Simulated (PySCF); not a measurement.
Gas-phase reaction: GeBr₂ + GeCl₄ = 2 GeCl₂ + Br₂

Energies from PySCF (xtb for GFN2), thermal terms from the rigid-rotor harmonic-oscillator model, ideal gas at 1 bar. † marks an energy on the PBE0/def2-TZVP geometry and frequencies; other levels use their own. MP2 and CCSD(T) freeze the core. 6-31G* has spherical d functions here. All species are closed-shell singlets. B3LYP is the form with VWN-RPA correlation. Br, Ge: all electrons, no relativistic terms. MP2 isn't extrapolated to the basis-set limit. CCSD(T) isn't extrapolated to the basis-set limit.

| level | ΔH°(298 K), kJ |
|---|---|
| B3LYP/def2-TZVP† | [?] |
| CCSD(T)/def2-SVP† | 301 |
| CCSD(T)/def2-TZVPP† | [?] |
| GFN2-xTB | 123 |
| HF/6-31G* | 277 |
| MP2/def2-SVP† | 337 |
| MP2/def2-TZVPP† | [?] |
| PBE/def2-TZVP† | 242 |
| PBE0/def2-SVP† | [?] |
| r2SCAN/def2-TZVP† | 288 |
| ωB97X-V/def2-TZVP† | 288 |

### Question
Complete the blanks.

### Answer

- B3LYP/def2-TZVP†, ΔH°(298 K), kJ: 230
- CCSD(T)/def2-TZVPP†, ΔH°(298 K), kJ: 298
- MP2/def2-TZVPP†, ΔH°(298 K), kJ: 325
- PBE0/def2-SVP†, ΔH°(298 K), kJ: 284
